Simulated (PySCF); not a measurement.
Gas-phase reaction: 4 SbH₃ → Sb₄ + 6 H₂

Method: PySCF energies (xtb for GFN2) plus ideal-gas RRHO corrections (1 bar). † marks an energy on the PBE0/def2-TZVP geometry and frequencies; other levels use their own. MP2 freezes the core. All species are closed-shell singlets. Sb: scalar-relativistic def2 core potential, no spin-orbit coupling. MP2 isn't extrapolated to the basis-set limit; its ΔH°(298 K) is -349.1 kJ in def2-SVP and -444.4 kJ in def2-TZVPP. The harmonic model lacks anharmonicity and excited electronic states, which grow with temperature; levels with a mode under 35 cm⁻¹ are left out.

ΔH° and ΔS° at 298 K: GFN2-xTB -134 kJ, 220 J/K; HF/def2-TZVP† -151 kJ, 211 J/K; MP2/def2-TZVPP† -444 kJ, 211 J/K; PBE/def2-TZVP† -306 kJ, 211 J/K; r2SCAN/def2-TZVP† -303 kJ, 211 J/K.

Task: With the heat capacities included, give log10 K (1 bar) at 800, 1000, 1200, 1400, 1600 K from GFN2-xTB, HF/def2-TZVP†, MP2/def2-TZVPP†, PBE/def2-TZVP†, r2SCAN/def2-TZVP†.

Result: 
| T (K) | GFN2-xTB | HF/def2-TZVP† | MP2/def2-TZVPP† | PBE/def2-TZVP† | r2SCAN/def2-TZVP† |
|---|---|---|---|---|---|
| 800 | 21.3 | 22.1 | 41.2 | 32.2 | 32.0 |
| 1000 | 19.8 | 20.4 | 35.7 | 28.5 | 28.3 |
| 1200 | 18.7 | 19.2 | 32.0 | 25.9 | 25.8 |
| 1400 | 17.9 | 18.4 | 29.3 | 24.1 | 24.0 |
| 1600 | 17.3 | 17.7 | 27.3 | 22.7 | 22.6 |
